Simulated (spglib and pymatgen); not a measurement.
Simulated powder pattern, Cu Kα1, λ = 1.54056 Å (kinematic, ideal powder, no thermal factors, no anomalous dispersion; the 14 strongest lines at most, above 1 %, up to 2θ = 90°):

| 2θ (°) | I/Imax (%) |
|---|---|
| 25.97 | 100 |
| 26.25 | 50 |
| 27.14 | 82 |
| 29.37 | 83 |
| 29.62 | 40 |
| 37.91 | 34 |
| 45.64 | 41 |
| 46.16 | 78 |
| 49.36 | 86 |
| 49.52 | 42 |
| 53.91 | 22 |
| 54.37 | 43 |
| 69.62 | 28 |
| 77.82 | 16 |

Pick the candidate that matches the pattern.
A. ZnCu2SiSe4, I-4 (No. 82), a = b = 5.6193 Å, c = 11.1100 Å, α = β = γ = 90.00°
B. MnCu2SiSe4, Pmn2₁ (No. 31), a = 7.9440 Å, b = 6.7833 Å, c = 6.5669 Å, α = β = γ = 90.00°
C. NaMnCu3Se4, P-43m (No. 215), a = b = c = 5.8695 Å, α = β = γ = 90.00°
D. ZnCu2SiSe4, Pmn2₁ (No. 31), a = 7.8339 Å, b = 6.8440 Å, c = 6.5111 Å, α = β = γ = 90.00°

B, MnCu2SiSe4, Pmn2₁ (No. 31), a = 7.9440 Å, b = 6.7833 Å, c = 6.5669 Å, α = β = γ = 90.00°

Other candidates: NaMnCu3Se4, DFT-relaxed, Materials Project mp-1179864; ZnCu2SiSe4, DFT-relaxed, Materials Project mp-1104843; ZnCu2SiSe4, DFT-relaxed, Materials Project mp-1232332.

Structure: Materials Project mp-1210824, relaxed with DFT. By spglib and pymatgen, symprec 0.01 Å.
